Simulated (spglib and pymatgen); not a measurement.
# YbGePd in Imm2

Space group Imm2 (No. 44); a = 4.445 Å, b = 21.266 Å, c = 7.511 Å, α = β = γ = 90.00°

| atom | site | symmetry | x | y | z |
|---|---|---|---|---|---|
| Yb | 2a | mm2 | 0.0000 | 0.0000 | 0.5372 |
| Yb | 2b | mm2 | 0.0000 | 0.5000 | 0.4498 |
| Yb | 4d | m.. | 0.5000 | 0.1640 | 0.0450 |
| Yb | 4d | m.. | 0.0000 | 0.1687 | 0.4451 |
| Ge | 4d | m.. | 0.0000 | 0.0624 | 0.1570 |
| Ge | 4d | m.. | 0.0000 | 0.2310 | 0.8329 |
| Ge | 4d | m.. | 0.0000 | 0.3988 | 0.1593 |
| Pd | 4d | m.. | 0.5000 | 0.0709 | 0.3320 |
| Pd | 4d | m.. | 0.0000 | 0.1041 | 0.8272 |
| Pd | 4d | m.. | 0.0000 | 0.2696 | 0.1603 |

### Question
Decompose the zone-centre vibrations into irreducible representations and say which are IR or Raman active.

### Answer
Point group mm2, 18 atoms in the primitive cell, 54 modes. Γ = 18A1 + 8A2 + 10B1 + 18B2. Acoustic: A1 + B1 + B2. IR active: 17A1 + 9B1 + 17B2. Raman active: 17A1 + 8A2 + 9B1 + 17B2. Silent: none. (Labels as in phonopy's character tables, standard setting.)

Structure: Materials Project mp-568724, relaxed with DFT. By spglib and pymatgen, symprec 0.01 Å.
